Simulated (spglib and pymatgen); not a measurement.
```cif
data_Sb12V18
_chemical_formula_sum 'V18 Sb12'
_space_group_name_H-M_alt 'R-3m :H'
_space_group_IT_number 166
_space_group_name_Hall '-R 3 2"'
_cell_length_a 5.50509
_cell_length_b 5.50509
_cell_length_c 20.32726
_cell_angle_alpha 90.000
_cell_angle_beta 90.000
_cell_angle_gamma 120.000
loop_
_atom_site_label
_atom_site_type_symbol
_atom_site_symmetry_multiplicity
_atom_site_Wyckoff_symbol
_atom_site_fract_x
_atom_site_fract_y
_atom_site_fract_z
_atom_site_occupancy
V1 V 18 h 0.01642 0.50821 0.11105 1
Sb1 Sb 6 c 0.00000 0.00000 0.10974 1
Sb2 Sb 6 c 0.00000 0.00000 0.33111 1
```

### Question
How many optical modes are there at Γ, of which symmetry, and which show in IR and Raman spectra?

### Answer
Point group -3m, 10 atoms in the primitive cell, 30 modes. Γ = 4A1g + A2g + 5Eg + A1u + 4A2u + 5Eu. Acoustic: A2u + Eu. IR active: 3A2u + 4Eu. Raman active: 4A1g + 5Eg. Silent: A2g + A1u. (Labels as in phonopy's character tables, standard setting.)

### Question
State what symmetry allows for the dielectric, piezoelectric and elastic tensors.

### Answer
```
Property                                                                                              Result
------------------------  ----------------------------------------------------------------------------------
Point group                                                                                              -3m
Centre of inversion                                                                                      yes
Chiral (Sohncke) group                                                                                    no
Spontaneous polarisation                                                                           forbidden
Dielectric tensor                                                      2 independent; non-zero ε11, ε22, ε33
Piezoelectric tensor                                                                                all zero
Elastic tensor            6 independent; non-zero C11, C12, C13, C14, C22, C23, C24, C33, C44, C55, C56, C66
```

(Cartesian frame: a along x, b in the xy plane; Voigt indices.)

Coordinates from mp-29617 of the Materials Project (computed, not measured). Worked out with spglib and pymatgen to 0.01 Å.
